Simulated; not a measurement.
An input for the program (SiO2 (Quartz)):

```yaml
crystal:
  lattice:
    - [4.9158, 0.0, 0.0]
    - [-2.4579, 4.2572076799, 0.0]
    - [0.0, 0.0, 5.4091]
  atoms:
    - { symbol: Si, position: [0.5303, 0.0, 0.3333333333] }
    - { symbol: Si, position: [0.0, 0.5303, 0.6666666667] }
    - { symbol: Si, position: [0.4697, 0.4697, 0.0] }
    - { symbol: O, position: [0.1462, 0.4142, 0.881] }
    - { symbol: O, position: [0.5858, 0.732, 0.2143333333] }
    - { symbol: O, position: [0.268, 0.8538, 0.5476666667] }
    - { symbol: O, position: [0.4142, 0.1462, 0.119] }
    - { symbol: O, position: [0.732, 0.5858, 0.7856666667] }
    - { symbol: O, position: [0.8538, 0.268, 0.4523333333] }
kpoints:
  mp_grid: { grid: [6, 6, 4] }
hamiltonian:
  xc: pbe
  pseudopotentials: { kind: paw, source: dft }
scf:
  occupations: { method: fixed }
gw:
  n_empty_bands: 241
  ecut_chi: 96
  qp_bands: [v3, c3]
  qp_kpoints: band_edges
  screening: { model: contour_deformation }
```

```sh
dft run input.yaml --threads 3 --pin off --max-ram 92160MiB --backend cuda --events-out ev --progress --plain --runs-dir out --devices 1 --max-vram 13GiB
```

**Question.** How long will it take on 1 × NVIDIA H100 80GB HBM3 (shared by 6 runs) with 3 threads of AMD EPYC 7R13 (Zen 3), shared host, and how much memory?

It took 1.9 min; on shared hardware allow 57 s to 3.8 min. Peak host memory was 2.2 GiB. The sizes that set the cost: 7287 plane waves a state, 24 irreducible k points, 265 bands summed, 237 plane waves in the screening and 7 SCF cycles.

The screening grows as filled bands × empty bands × pairs of k points, times the square of the screening basis for the matrix.

[Paths, hosts, dates, memory and timing lines, banners, echoed tables and standing remarks are left out of the program output.]

[Logs are printed without paths, hosts, clocks, repeated set-up lines and the standing remarks that a program may print on its own settings, such as how far it seeks lower states.]

[Runs of the session that timed out or met a known fault of the program may be left out.]

[Cells called generated may have been cut or substituted from an entry of the Crystallography Open Database or the Materials Project.]

[Hosts, paths, dates, database ids (printed as entryN), source tags and the programs' standing remarks are cut or masked in the printed files.]
